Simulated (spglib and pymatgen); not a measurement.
## Zr6Al2Co: a form to analyse

A powder of Zr₆Al₂Co is hexagonal.

Simulated powder pattern, Cu Kα1, λ = 1.54056 Å (kinematic, ideal powder, no thermal factors, no anomalous dispersion; the 18 strongest lines at most, above 1 %, up to 2θ = 90°):

```json
[
 {"2θ (°)": "12.88", "I/Imax (%)": "20"},
 {"2θ (°)": "22.41", "I/Imax (%)": "9.7"},
 {"2θ (°)": "25.94", "I/Imax (%)": "7.2"},
 {"2θ (°)": "34.54", "I/Imax (%)": "74"},
 {"2θ (°)": "35.18", "I/Imax (%)": "100"},
 {"2θ (°)": "37.61", "I/Imax (%)": "65"},
 {"2θ (°)": "39.34", "I/Imax (%)": "31"},
 {"2θ (°)": "44.22", "I/Imax (%)": "22"},
 {"2θ (°)": "47.73", "I/Imax (%)": "11"},
 {"2θ (°)": "53.34", "I/Imax (%)": "7.0"},
 {"2θ (°)": "55.14", "I/Imax (%)": "14"},
 {"2θ (°)": "55.56", "I/Imax (%)": "21"},
 {"2θ (°)": "58.56", "I/Imax (%)": "6.3"},
 {"2θ (°)": "60.66", "I/Imax (%)": "8.3"},
 {"2θ (°)": "65.51", "I/Imax (%)": "31"},
 {"2θ (°)": "66.72", "I/Imax (%)": "21"},
 {"2θ (°)": "68.25", "I/Imax (%)": "8.2"},
 {"2θ (°)": "69.82", "I/Imax (%)": "11"}
]
```

Problem. Index the lines and give the lattice centring and cell parameters.

Solution. Centring P, a = 7.9270 Å, b = 7.9270 Å, c = 3.3284 Å, α = 90.00°, β = 90.00°, γ = 120.00°. Lines: 12.88° (1 0 -1 0), 22.41° (1 1 -2 0), 25.94° (2 0 -2 0), 34.54° (2 1 -3 0), 35.18° (1 1 -2 1), 37.61° (2 0 -2 1), 39.34° (3 0 -3 0), 44.22° (2 1 -3 1), 47.73° (3 1 -4 0), 53.34° (4 0 -4 0), 55.14° (0002), 55.56° (3 1 -4 1), 58.56° (3 2 -5 0), 60.66° (4 0 -4 1), 65.51° (3 2 -5 1), 66.72° (2 1 -3 2), 68.25° (5 0 -5 0), 69.82° (3 0 -3 2). The structure behind the pattern has space group P-62m (No. 189); the lines alone need not fix it.

The structure is the DFT-relaxed one (GGA, GGA+U or r2SCAN) of Materials Project entry mp-12760. By spglib and pymatgen, symprec 0.01 Å.
